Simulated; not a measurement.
## Short convergence ladders for NiAl (Pm-3m, 2 atoms in the cell)

```
CELL_PARAMETERS angstrom
      2.88133     0.00000     0.00000
      0.00000     2.88133     0.00000
      0.00000     0.00000     2.88133
ATOMIC_POSITIONS crystal
  Al 0.50000 0.50000 0.50000
  Ni 0.00000 0.00000 0.00000
```

Base method: LDA (PW92), default PAW files made with PBE (plane waves).

Base settings: basis.ecutwfc = 420 eV; kpoints.mp_grid.grid = 11 11 11; hamiltonian.xc = lda; hamiltonian.pseudopotentials = {kind: paw} (the program's default PAW files); scf.occupations.method = fermi_dirac; scf.occupations.width = 0.1 eV.

Core times come from one kind of shared machine, to one figure; runs under 30 s give none.

**Zone-centre phonons against the cutoff**

In this ladder: phonons.method = dfpt.

The mesh stays at the base's, so the ladder's end is converged at best in this setting alone.

Frequencies are those of the unrelaxed cell, without the LO-TO term of polar crystals.

```tsv
basis.ecutwfc	highest zone-centre frequency (cm⁻¹)
210 eV	281.9
250 eV	239.3
295 eV	270.4
355 eV	278.5
420 eV	276.4
505 eV	276.3
630 eV	276.4
```

Coarsest basis.ecutwfc that holds the highest zone-centre frequency within 1 cm⁻¹ of the last step, with all finer ones: 420 eV; the step before is off by 2.1 cm⁻¹.

**The q mesh of the phonons**

In this ladder: kpoints.mp_grid.grid = 12 12 12; phonons.method = dfpt.

Thermal sums run over frequencies interpolated from this q mesh.

```csv
phonons.qmesh,zero-point energy (meV/atom),vibrational free energy at 300 K (meV/atom),core time / last (rough)
1 1 1,34.98,-8.66,–
2 2 2,40.76,1.91,0.03
3 3 3,39.80,-1.34,0.09
4 4 4,39.99,-0.93,0.3
6 6 6,40.01,-0.79,1
```

Coarsest phonons.qmesh that holds the zero-point energy within 1 meV/atom of the last step, with all finer ones: 2 2 2, at about 0.03 of the last step's time; the step before is off by 5.0 meV/atom.

Coarsest phonons.qmesh that holds the vibrational free energy at 300 K within 2 meV/atom of the last step, with all finer ones: 3 3 3, at about 0.09 of the last step's time; the step before is off by 2.7 meV/atom.

On the base run: the starting cell has typed, rounded lattice constants, without a prior relaxation at this level. Its lattice was rescaled by up to half a per cent. Spin polarisation is off. In the base run, with a pressure of about -8 GPa the cell is away from its equilibrium volume at this level.

Keys are those of the program.
